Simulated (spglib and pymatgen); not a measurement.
Simulated powder pattern, Cu Kα, λ = 1.54184 Å (kinematic, ideal powder, no thermal factors, no anomalous dispersion; the 14 strongest lines at most, above 1 %, up to 2θ = 90°):

```tsv
2θ (°)	I/Imax (%)
17.38	16
21.17	8.3
24.68	16
27.65	13
32.73	28
35.08	100
39.50	18
43.10	16
52.28	12
53.91	8.3
57.02	17
59.88	11
70.00	10
73.82	11
```

Problem. Pick the candidate that matches the pattern.
A) Ho2MgSi2, P4/mbm (No. 127), a = b = 7.1280 Å, c = 4.1822 Å, α = β = γ = 90.00°
B) MgCoGe, P4/nmm, origin choice 1 (No. 129), a = b = 3.8597 Å, c = 6.1075 Å, α = β = γ = 90.00°
C) Ho2MgGe2, P4/mbm (No. 127), a = b = 7.2149 Å, c = 4.1975 Å, α = β = γ = 90.00°
D) HoMgPd, P-62m (No. 189), a = b = 7.3620 Å, c = 4.0753 Å, α = β = 90.00°, γ = 120.00°

Solution. C, Ho2MgGe2, P4/mbm (No. 127), a = b = 7.2149 Å, c = 4.1975 Å, α = β = γ = 90.00°

Other candidates: Ho2MgSi2, DFT-relaxed, Materials Project mp-1205678; MgCoGe, DFT-relaxed, Materials Project mp-1018808; HoMgPd, DFT-relaxed, Materials Project mp-1205936.

Structure: Materials Project mp-863723, relaxed with DFT. (spglib and pymatgen; tolerance 0.01 Å.)
